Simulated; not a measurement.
# Li2MnPO5: paramagnetic NMR shifts

Aim: the shifts that the unpaired electrons of Mn give to the NMR lines of 7Li, 31P and 17O in Li2MnPO5 at 330 K.

Main program and level: unnamed code; DFT, r2SCAN, plane-wave PAW, default files (PAW set soft_2), collinear spin, scalar-relativistic.

## 1. The structure

It takes space group C2/c (No. 15, monoclinic). The conventional cell has a = 7.810 Å, b = 7.748 Å, c = 7.114 Å, α = 90.00°, β = 116.77°, γ = 90.00°. Nearest to Mn lie 6 O at 1.90 to 2.24 Å. Nearest to P lie 4 O at 1.53 to 1.56 Å. Nearest to O lie 1 P at 1.56 Å and 1 Mn at 2.01 Å and 2 Li at 2.16 to 2.20 Å. Nearest to O lie 1 P at 1.53 Å and 1 Li at 1.97 Å and 1 Mn at 2.24 Å. Nearest to O lie 2 Mn at 1.90 Å and 2 Li at 1.97 Å. Li has 4 O at 1.97 to 2.20 Å nearest. Farther neighbours and most contacts between anions are not listed.

The cell is a computed entry of the Materials Project; it need not be the form that is stable at ambient conditions. The atoms were relaxed beforehand at this level of theory at fixed cell, with all moments parallel.

## 2. All moments parallel

With all Mn moments parallel, the spin density at each nucleus is that of the fully magnetised paramagnet.

File input.yaml:

```yaml
crystal:
  lattice:
    - [3.9048526804, -3.8740660014, 0.0]
    - [3.9048526804, 3.8740660014, 0.0]
    - [-3.2040140247, 0.0, 6.3515956601]
  atoms:
    - { symbol: Mn, position: [0.0, 0.0, 0.5], spin: 4.0 }
    - { symbol: Mn, position: [0.0, 0.0, 0.0], spin: 4.0 }
    - { symbol: P, position: [0.6310619401, 0.3689380599, 0.25] }
    - { symbol: P, position: [0.3689380599, 0.6310619401, 0.75] }
    - { symbol: O, position: [0.7712614728, 0.2708989036, 0.0840031882] }
    - { symbol: O, position: [0.6972348645, 0.6614564543, 0.3488564864] }
    - { symbol: O, position: [0.087811844, 0.912188156, 0.25] }
    - { symbol: O, position: [0.2708989036, 0.7712614728, 0.5840031882] }
    - { symbol: O, position: [0.3385435457, 0.3027651355, 0.1511435136] }
    - { symbol: O, position: [0.6614564543, 0.6972348645, 0.8488564864] }
    - { symbol: O, position: [0.7291010964, 0.2287385272, 0.4159968118] }
    - { symbol: O, position: [0.912188156, 0.087811844, 0.75] }
    - { symbol: O, position: [0.3027651355, 0.3385435457, 0.6511435136] }
    - { symbol: O, position: [0.2287385272, 0.7291010964, 0.9159968118] }
    - { symbol: Li, position: [0.106410565, 0.5523120577, 0.2458709311] }
    - { symbol: Li, position: [0.5523120577, 0.106410565, 0.7458709311] }
    - { symbol: Li, position: [0.4476879423, 0.893589435, 0.2541290689] }
    - { symbol: Li, position: [0.893589435, 0.4476879423, 0.7541290689] }
magnetization:
  spin_polarized: true
kpoints:
  mp_grid: { grid: [4, 4, 3] }
scf:
  lower_state_search: "off"
  occupations: { method: fermi_dirac, width: 0.02 }
hamiltonian:
  xc: r2scan
output:
  efg:
    contact_densities: true
    quadrupole_moments_barn: { Mn: 0.33, O: -0.02558, Li: -0.0401 }
  forces: false
  write_density: true
  write_potential: true
  elf: true
  volumetric_format: npy
```

Command:

```bash
$ dft run input.yaml --threads 4 --pin off --max-ram 16384MiB --backend cpu --events-out ev --progress --plain --runs-dir out
```

Numbers of over 12 decimals in the logs are rounded to 6 here.

The log of the run:

```text
[a pick of lines, long numbers rounded; other set-up, energy and force rows are left out]
Functional definition: r2SCAN
Crystal: 18 atoms, lattice volume = 192.170 Å³
Basis set: ecut = 500 eV, 4855 PW (Γ), exchange–correlation on 180×180×216 points (64 copies of the dense FFT grid, shifted against one another)
Symmetry: 4 space group operations
Magnetic group: BNS 15.85 (UNI 92), of the structure as read, at distance tolerance 5.8e-5 Å
k-points: 17 of 48
Functional: x = r2scan, c = r2scan; τ floored in thin density (d = 2e-4 eV/Å³)
SCF iter   1: F=-15356.244816 eV  HF=-15882.007878 eV  |F-HF|=5.26e2  |Δ(HF+E_count)|=         —  Δρ=3.34e-1 (↑1.39e-1 ↓3.34e-1)  dr2=5.60e2  dr2_τ=1.56e0  dr2_m=2.06e1  M=1.278 μB ∫|m|=2.316 μB  β_m=0.30  ethr=3.10e-3  ⟨swp⟩=6.7  Hψ=11730  notcnv=0  defer=101
preconditioner: auto → Kerker (q_TF=auto, 2.494 Å⁻¹)  [metal: Δε(μ)=0.008 eV  Ē_g=15.515 eV  σ=0.020 eV  W_gap=0.09  n_scr=42 (ndim 8)  ℏωp=25.1 eV  f_vac=0.000  D(μ)=9.95/eV (n_scr^D=94)]
SCF iter   2: F=-15820.800300 eV  HF=-15856.385546 eV  |F-HF|=3.56e1  |Δ(HF+E_count)|=    2.56e1  Δρ=9.40e-2 (↑9.40e-2 ↓8.60e-2)  dr2=4.61e1  dr2_τ=1.94e0  dr2_m=8.98e-1  M=8.000 μB ∫|m|=8.183 μB  β_m=0.30  ethr=3.10e-3  ⟨swp⟩=5.2  Hψ=8163  notcnv=0  defer=410  κ⁻¹=1.0e0(r=1)
preconditioner: auto → Resta (q_TF=auto, 2.494 Å⁻¹)  ε∞=3.3  [insulator: Δε(μ)=0.655 eV  Ē_g=16.475 eV  σ=0.020 eV  W_gap=1.00  n_scr=42 (ndim 8)  ℏωp=25.1 eV  f_vac=0.000  D(μ)=0.00/eV (n_scr^D=0)  ε∞_Penn≈3.3]
SCF iter   3: F=-15841.751398 eV  HF=-15849.363987 eV  |F-HF|=7.61e0  |Δ(HF+E_count)|=    7.02e0  Δρ=5.08e-2 (↑4.65e-2 ↓5.08e-2)  dr2=1.30e1  dr2_τ=2.54e-1  dr2_m=5.47e-1  M=8.000 μB ∫|m|=8.218 μB  β_m=1.20  ethr=3.10e-3  ⟨swp⟩=4.0  Hψ=5766  notcnv=0  defer=441
SCF iter   4: F=-15847.658387 eV  HF=-15847.709596 eV  |F-HF|=5.12e-2  |Δ(HF+E_count)|=    1.65e0  Δρ=2.29e-2 (↑2.01e-2 ↓2.29e-2)  dr2=3.06e0  dr2_τ=7.11e-2  dr2_m=2.55e-2  M=8.000 μB ∫|m|=8.316 μB  β_m=1.20  ethr=3.10e-3  ⟨swp⟩=3.1  Hψ=5577  notcnv=0  defer=478  κ⁻¹=1.0e0(r=1)
SCF iter   5: F=-15848.525017 eV  HF=-15848.345868 eV  |F-HF|=1.79e-1  |Δ(HF+E_count)|=   6.36e-1  Δρ=1.22e-2 (↑1.22e-2 ↓1.18e-2)  dr2=9.19e-1  dr2_τ=1.30e-2  dr2_m=4.46e-3  M=8.000 μB ∫|m|=8.333 μB  β_m=1.20  ethr=2.74e-3  ⟨swp⟩=3.2  Hψ=5065  notcnv=0  defer=480  κ⁻¹=6.9e-2(r=2)
SCF iter   6: F=-15848.727295 eV  HF=-15848.653558 eV  |F-HF|=7.37e-2  |Δ(HF+E_count)|=   3.08e-1  Δρ=7.15e-3 (↑7.15e-3 ↓6.37e-3)  dr2=2.69e-1  dr2_τ=3.80e-3  dr2_m=2.92e-3  M=8.000 μB ∫|m|=8.329 μB  β_m=1.20  ethr=8.20e-4  ⟨swp⟩=3.5  Hψ=4623  notcnv=0  defer=480  κ⁻¹=2.2e-2(r=3)
SCF iter   7: F=-15848.770275 eV  HF=-15848.764773 eV  |F-HF|=5.50e-3  |Δ(HF+E_count)|=   1.11e-1  Δρ=3.43e-3 (↑3.33e-3 ↓3.43e-3)  dr2=7.10e-2  dr2_τ=1.20e-3  dr2_m=6.27e-4  M=8.000 μB ∫|m|=8.322 μB  β_m=1.20  ethr=2.40e-4  ⟨swp⟩=2.9  Hψ=4094  notcnv=0  defer=481  κ⁻¹=7.7e-3(r=4)
SCF iter   8: F=-15848.777421 eV  HF=-15848.778178 eV  |F-HF|=7.57e-4  |Δ(HF+E_count)|=   1.34e-2  Δρ=1.33e-3 (↑1.33e-3 ↓1.24e-3)  dr2=1.36e-2  dr2_τ=1.61e-4  dr2_m=1.56e-4  M=8.000 μB ∫|m|=8.318 μB  β_m=1.20  ethr=6.34e-5  ⟨swp⟩=3.5  Hψ=5096  notcnv=0  defer=476  κ⁻¹=1.1e-3(r=5)
SCF iter   9: F=-15848.779164 eV  HF=-15848.777816 eV  |F-HF|=1.35e-3  |Δ(HF+E_count)|=   3.63e-4  Δρ=7.31e-4 (↑7.05e-4 ↓7.31e-4)  dr2=3.79e-3  dr2_τ=5.30e-5  dr2_m=6.28e-6  M=8.000 μB ∫|m|=8.317 μB  β_m=1.20  ethr=1.22e-5  ⟨swp⟩=3.5  Hψ=4278  notcnv=0  defer=476  κ⁻¹=2.8e-4(r=6)
SCF iter  10: F=-15848.780062 eV  HF=-15848.779368 eV  |F-HF|=6.95e-4  |Δ(HF+E_count)|=   1.55e-3  Δρ=3.97e-4 (↑3.97e-4 ↓3.79e-4)  dr2=6.63e-4  dr2_τ=1.78e-5  dr2_m=1.39e-6  M=8.000 μB ∫|m|=8.318 μB  β_m=1.20  ethr=3.39e-6  ⟨swp⟩=2.2  Hψ=4510  notcnv=0  defer=476  κ⁻¹=2.1e-5(r=7)
SCF iter  11: F=-15848.780149 eV  HF=-15848.780000 eV  |F-HF|=1.50e-4  |Δ(HF+E_count)|=   6.32e-4  Δρ=2.22e-4 (↑2.22e-4 ↓2.06e-4)  dr2=2.21e-4  dr2_τ=6.05e-6  dr2_m=1.13e-6  M=8.000 μB ∫|m|=8.318 μB  β_m=1.20  ethr=5.92e-7  ⟨swp⟩=2.0  Hψ=3905  notcnv=0  defer=476  κ⁻¹=8.5e-6(r=8)
SCF iter  12: F=-15848.780190 eV  HF=-15848.780185 eV  |F-HF|=4.46e-6  |Δ(HF+E_count)|=   1.85e-4  Δρ=4.66e-5 (↑4.57e-5 ↓4.66e-5)  dr2=8.58e-6  dr2_τ=2.47e-7  dr2_m=1.30e-7  M=8.000 μB ∫|m|=8.318 μB  β_m=1.20  ethr=1.98e-7  ⟨swp⟩=2.0  Hψ=4339  notcnv=0  defer=476  κ⁻¹=3.0e-6(r=8)
SCF iter  13: F=-15848.780179 eV  HF=-15848.780172 eV  |F-HF|=7.74e-6  |Δ(HF+E_count)|=   1.36e-5  Δρ=3.03e-5 (↑2.94e-5 ↓3.03e-5)  dr2=3.07e-6  dr2_τ=9.43e-8  dr2_m=2.55e-8  M=8.000 μB ∫|m|=8.318 μB  β_m=1.20  ethr=7.66e-9  ⟨swp⟩=2.5  Hψ=4291  notcnv=0  defer=476  κ⁻¹=3.2e-6(r=8)
SCF iter  14: F=-15848.780181 eV  HF=-15848.780180 eV  |F-HF|=1.93e-6  |Δ(HF+E_count)|=   7.86e-6  Δρ=1.69e-5 (↑1.69e-5 ↓1.26e-5)  dr2=9.35e-7  dr2_τ=1.84e-8  dr2_m=3.52e-8  M=8.000 μB ∫|m|=8.318 μB  β_m=1.20  ethr=2.75e-9  ⟨swp⟩=2.0  Hψ=4139  notcnv=0  defer=476  κ⁻¹=5.9e-6(r=8)
SCF iter  15: F=-15848.780182 eV  HF=-15848.780181 eV  |F-HF|=1.63e-7  |Δ(HF+E_count)|=   1.98e-6  Δρ=8.79e-6 (↑8.79e-6 ↓6.94e-6)  dr2=4.20e-7  dr2_τ=3.93e-9  dr2_m=3.71e-9  M=8.000 μB ∫|m|=8.318 μB  β_m=1.20  ethr=8.35e-10  ⟨swp⟩=2.3  Hψ=4115  notcnv=0  defer=476  κ⁻¹=2.4e-6(r=8)
[...]
Free energy (F): -15848.780182 eV
Fermi energy:    6.088938 eV
--- PAW observables at the nuclei: V_zz in 10²¹ V/m², potentials from the cell's mean, atoms counted from 1 ---
  atom   1  Mn V_zz =    +1.392247   η = 0.9063   by run symmetry: allowed   C_q = +11.1092 MHz
            electrostatic potential = -3024.284267 V   contact ρ = 87698.284297 e/Å³   contact ρ_s (e/Å³): all electrons -2.798231, valence +5.979402
  atom   2  Mn V_zz =    +1.392247   η = 0.9063   by run symmetry: allowed   C_q = +11.1092 MHz
            electrostatic potential = -3024.284267 V   contact ρ = 87698.284297 e/Å³   contact ρ_s (e/Å³): all electrons -2.798231, valence +5.979402
  atom   3  P  V_zz =    +2.050307   η = 0.5861   by run symmetry: allowed
            electrostatic potential = -1488.289577 V   contact ρ = 15982.192254 e/Å³   contact ρ_s (e/Å³): all electrons +0.475931, valence +0.455318
  atom   4  P  V_zz =    +2.050307   η = 0.5861   by run symmetry: allowed
            electrostatic potential = -1488.289577 V   contact ρ = 15982.192254 e/Å³   contact ρ_s (e/Å³): all electrons +0.475931, valence +0.455318
  atom   5  O  V_zz =    +9.582840   η = 0.1065   by run symmetry: allowed   C_q = -5.9272 MHz
            electrostatic potential = -620.246166 V   contact ρ = 2150.697944 e/Å³   contact ρ_s (e/Å³): all electrons +0.230177, valence +0.251291
  atom   6  O  V_zz =    +9.447485   η = 0.2775   by run symmetry: allowed   C_q = -5.8435 MHz
            electrostatic potential = -620.781927 V   contact ρ = 2150.959637 e/Å³   contact ρ_s (e/Å³): all electrons +0.802706, valence +0.837196
  atom   7  O  V_zz =    +7.436097   η = 0.7406   by run symmetry: allowed   C_q = -4.5994 MHz
            electrostatic potential = -621.167395 V   contact ρ = 2151.490199 e/Å³   contact ρ_s (e/Å³): all electrons +0.134226, valence +0.145232
  atom   8  O  V_zz =    +9.582840   η = 0.1065   by run symmetry: allowed   C_q = -5.9272 MHz
            electrostatic potential = -620.246166 V   contact ρ = 2150.697944 e/Å³   contact ρ_s (e/Å³): all electrons +0.230177, valence +0.251291
  atom   9  O  V_zz =    +9.447485   η = 0.2775   by run symmetry: allowed   C_q = -5.8435 MHz
            electrostatic potential = -620.781927 V   contact ρ = 2150.959637 e/Å³   contact ρ_s (e/Å³): all electrons +0.802706, valence +0.837196
  atom  10  O  V_zz =    +9.447485   η = 0.2775   by run symmetry: allowed   C_q = -5.8435 MHz
            electrostatic potential = -620.781927 V   contact ρ = 2150.959637 e/Å³   contact ρ_s (e/Å³): all electrons +0.802706, valence +0.837196
  atom  11  O  V_zz =    +9.582840   η = 0.1065   by run symmetry: allowed   C_q = -5.9272 MHz
            electrostatic potential = -620.246166 V   contact ρ = 2150.697944 e/Å³   contact ρ_s (e/Å³): all electrons +0.230177, valence +0.251291
  atom  12  O  V_zz =    +7.436097   η = 0.7406   by run symmetry: allowed   C_q = -4.5994 MHz
            electrostatic potential = -621.167395 V   contact ρ = 2151.490199 e/Å³   contact ρ_s (e/Å³): all electrons +0.134226, valence +0.145232
  atom  13  O  V_zz =    +9.447485   η = 0.2775   by run symmetry: allowed   C_q = -5.8435 MHz
            electrostatic potential = -620.781927 V   contact ρ = 2150.959637 e/Å³   contact ρ_s (e/Å³): all electrons +0.802706, valence +0.837196
  atom  14  O  V_zz =    +9.582840   η = 0.1065   by run symmetry: allowed   C_q = -5.9272 MHz
            electrostatic potential = -620.246166 V   contact ρ = 2150.697944 e/Å³   contact ρ_s (e/Å³): all electrons +0.230177, valence +0.251291
  atom  15  Li V_zz =    -0.208910   η = 0.4867   by run symmetry: allowed   C_q = +0.2026 MHz
            electrostatic potential = -168.996198 V   contact ρ = 94.028798 e/Å³   contact ρ_s (e/Å³): all electrons +0.004383, valence +0.004039
  atom  16  Li V_zz =    -0.208910   η = 0.4867   by run symmetry: allowed   C_q = +0.2026 MHz
            electrostatic potential = -168.996198 V   contact ρ = 94.028798 e/Å³   contact ρ_s (e/Å³): all electrons +0.004383, valence +0.004039
  atom  17  Li V_zz =    -0.208910   η = 0.4867   by run symmetry: allowed   C_q = +0.2026 MHz
            electrostatic potential = -168.996198 V   contact ρ = 94.028798 e/Å³   contact ρ_s (e/Å³): all electrons +0.004383, valence +0.004039
  atom  18  Li V_zz =    -0.208910   η = 0.4867   by run symmetry: allowed   C_q = +0.2026 MHz
            electrostatic potential = -168.996198 V   contact ρ = 94.028798 e/Å³   contact ρ_s (e/Å³): all electrons +0.004383, valence +0.004039
--- Band table (eV; the first three rows and the last of 34) ---
  k-point 0 ↑: bands = ["-79.2760", "-79.2756", "-46.8152", "-46.8146", "-46.7233", "-46.7229", "-46.6350", "-46.6231", "-40.0562", "-40.0537", "-40.0401", "-40.0387", "-17.0604", "-16.8561", "-14.6921", "-14.6130", "-14.5111", "-14.4391", "-14.3005", "-14.2615", "-12.7952", "-12.3453", "-4.0976", "-3.5590", "-2.1907", "-1.4659", "-1.3902", "-1.2290", "-0.9484", "-0.8135", "-0.3300", "0.2100", "0.6321", "0.7406", "0. [...]
  k-point 1 ↑: bands = ["-79.2759", "-79.2757", "-46.8150", "-46.8148", "-46.7232", "-46.7230", "-46.6320", "-46.6261", "-40.0556", "-40.0544", "-40.0397", "-40.0390", "-17.0107", "-16.9086", "-14.6720", "-14.6314", "-14.4933", "-14.4569", "-14.2978", "-14.2811", "-12.6734", "-12.4496", "-4.0282", "-3.7926", "-1.8853", "-1.4827", "-1.2935", "-1.2772", "-1.0805", "-1.0115", "0.1929", "0.3352", "0.6717", "0.7752", "0.8 [...]
  k-point 2 ↑: bands = ["-79.2760", "-79.2756", "-46.8152", "-46.8146", "-46.7233", "-46.7229", "-46.6350", "-46.6231", "-40.0558", "-40.0540", "-40.0399", "-40.0390", "-17.0217", "-16.8759", "-14.7066", "-14.6146", "-14.5375", "-14.4563", "-14.2990", "-14.2571", "-12.7782", "-12.3467", "-3.9531", "-3.5917", "-2.1215", "-1.3773", "-1.2767", "-1.1961", "-1.0776", "-0.9648", "-0.2695", "0.1473", "0.5909", "0.7172", "0. [...]
  k-point 16 ↓: bands = ["-73.8583", "-73.8580", "-41.9513", "-41.9421", "-41.3365", "-41.3354", "-40.7004", "-40.6997", "-40.0536", "-40.0527", "-40.0384", "-40.0381", "-16.8698", "-16.8553", "-14.6724", "-14.6338", "-14.5224", "-14.4682", "-14.2007", "-14.1637", "-12.6132", "-12.4218", "-3.4273", "-3.3153", "-1.7191", "-1.4635", "-1.2108", "-1.0400", "-0.5822", "-0.5355", "0.6094", "0.8124", "0.9002", "0.9341", "1. [...]
[key lines of the parts left out:]
SCF converged after 17 iterations
Magnetization: 8.0000 μB (60.0000 up, 52.0000 down)
```

Elapsed: 28 s, on 4 threads of Intel Xeon Platinum 8488C (Sapphire Rapids), shared host; peak memory 1.5 GiB.

The cell holds 8.00 μB on 2 Mn, so S = 2.00. The contact field is B = (2μ₀/3) μB ρ_s, 7.769 T for 1 e/Å³, and A_iso = γB/(2πS) sums over all ions. The valence part leaves out the polarisation of the shells that the files keep in the core (H has none; for Li and Na most or all inner electrons count as valence):

```
site  atom  atoms in cell                                       links to Mn  field (T)  valence part (T)  A_iso (MHz)
  Li    15              4  3 Mn through links of 81 to 90° (4) and 122° (1)     0.0341            0.0314        0.282
   P     3              2             4 Mn through links of 140 to 148° (4)       3.70              3.54         31.9
O(1)     5              4                          bonded to 1 Mn at 2.01 Å       1.79              1.95        -5.16
O(2)     6              4                          bonded to 1 Mn at 2.24 Å       6.24              6.50        -18.0
O(3)     7              2                          bonded to 2 Mn at 1.90 Å       1.04              1.13        -3.01
```

Spin density in the bc plane of the conventional cell at fractional x = 0.000, with atoms of Mn and P and O within 0.2 Å of it.

Values in e/Å³, 11 rows by 16 columns, each cell a mean:
```
 2.2  0.6  0.0  0.0  0.0  0.0  0.0  0.0  0.0  0.0  0.0  0.0  0.0  0.0  0.2  1.9
 0.0  0.0  0.0  0.0  0.0  0.0  0.0  0.0  0.0  0.0  0.0  0.0  0.0  0.0  0.0  0.1
-0.1 -0.1  0.0  0.0  0.0  0.0  0.0  0.0  0.0  0.0  0.0  0.0  0.0  0.0  0.0  0.0
 0.0 -0.1  0.0  0.0  0.0  0.0  0.0  0.0  0.0  0.0  0.0  0.0  0.0  0.0  0.0  0.0
 1.0  0.3  0.0  0.0  0.0  0.0  0.0  0.0  0.0  0.0  0.0  0.0  0.0  0.0  0.1  1.1
 5.0  0.8  0.0  0.0  0.0  0.0  0.0  0.0  0.0  0.0  0.0  0.0  0.0  0.0  0.3  3.3
 0.6  0.2  0.0  0.0  0.0  0.0  0.0  0.0  0.0  0.0  0.0  0.0  0.0  0.0  0.1  0.2
 0.0  0.0  0.0  0.0  0.0  0.0  0.0  0.0  0.0  0.0  0.0  0.0  0.0  0.0 -0.1 -0.1
 0.0  0.0  0.0  0.0  0.0  0.0  0.0  0.0  0.0  0.0  0.0  0.0  0.0  0.0 -0.1 -0.1
 0.2  0.1  0.0  0.0  0.0  0.0  0.0  0.0  0.0  0.0  0.0  0.0  0.0  0.0  0.0  0.1
 4.1  0.7  0.0  0.0  0.0  0.0  0.0  0.0  0.0  0.0  0.0  0.0  0.0  0.0  0.3  2.6
```
Columns run along b (7.7 Å), rows up along c (7.1 Å), edges of the conventional cell, whose origin can differ from the input's. Atoms in or near the plane, at fractional coordinates: Mn at (0.00, 0.50), Mn at (0.00, 0.00), P at (0.37, 0.25), P at (0.63, 0.75), O at (0.25, 0.08), O at (0.91, 0.25), O at (0.75, 0.58), O at (0.25, 0.42), O at (0.09, 0.75), O at (0.75, 0.92).

(Part 1 of 2 ends here.)

[Logs are printed without paths, hosts, clocks, repeated set-up lines and the standing remarks that a program may print on its own settings, such as how far it seeks lower states.]

[Hosts, paths, dates, database ids (printed as entryN), source tags and the programs' standing remarks are cut or masked in the printed files.]
